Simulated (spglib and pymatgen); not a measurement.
# Cs2NaScF6 in Fm-3m

Space group Fm-3m (No. 225); a = b = c = 8.993 Å, α = β = γ = 90.00°

```
atom  site  symmetry       x       y       z
----  ----  --------  ------  ------  ------
Cs      8c      -43m  0.2500  0.2500  0.2500
Na      4b      m-3m  0.5000  0.5000  0.5000
Sc      4a      m-3m  0.0000  0.0000  0.0000
F      24e      4m.m  0.0000  0.0000  0.2286
```

What layers does a cut along (001) meet, and what is the surface unit cell?

Surface mesh 6.359 Å × 6.359 Å, angle 90.0°, area 40.44 Å². The stacking repeats (up to a lateral shift) every 4.496 Å. Layers (atoms within 0.1 Å grouped), per mesh:

```csv
layer,height (Å),atoms,formal charge,gap to next (Å)
1,0.00,F,-1,0.19
2,0.19,Cs2,+2,0.19
3,0.39,F,-1,2.06
4,2.44,F4 Na Sc,0,2.06
```

With formal charges Cs +1, Na +1, Sc +3, F -1: the layers are charged, but a repeat unit that starts at layer 1 has no dipole, Tasker type II (non-polar for that cut).

Structure: Materials Project mp-6204, relaxed with DFT. Worked out with spglib and pymatgen to 0.01 Å.
